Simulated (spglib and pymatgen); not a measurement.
The cell below is in an arbitrary setting: basis, origin, orientation and order of atoms are not standard.

```xyz
12
Lattice="-11.7361 8.8968 -3.8593 -6.7002 11.6466 -8.4274 2.0188 0.1835 -5.7161" Properties=species:S:1:pos:R:3 pbc="T T T"
Ca    -5.4245     9.7705    -8.7802
Ca    -0.4812     1.8526    -4.0711
Ca    -2.2429     4.8394    -6.1182
Ca    -2.7086     6.8705    -9.4349
Ca    -9.0599    11.2750    -9.9961
Ca   -10.8216    14.2617   -12.0432
Ca    -5.8784     6.3438    -7.3341
Ca    -8.5942     9.2439    -6.6794
Cu    -0.2037     2.8185    -6.9598
Cu    -3.8086     8.9768   -11.2527
Cu    -7.4943     7.1376    -4.8616
Cu   -11.0991    13.2959    -9.1545
```

Question: Reduce this cell to its standard setting and name the space group.

Answer: Orthorhombic, point group mmm, Pearson symbol oP12; the primitive cell holds 12 atoms. Sites, in one of the equivalent choices of origin:

Space group Pnma (No. 62); a = 6.065 Å, b = 4.124 Å, c = 14.655 Å, α = 90.00°, β = 90.00°, γ = 90.00°

```csv
atom,site,symmetry,x,y,z
Ca,4c,.m.,0.3697,0.2500,0.3346
Ca,4c,.m.,0.1334,0.2500,0.5914
Cu,4c,.m.,0.1023,0.2500,0.9854
```

The structure is the DFT-relaxed one (GGA, GGA+U or r2SCAN) of Materials Project entry mp-12614. (spglib and pymatgen; tolerance 0.01 Å.)
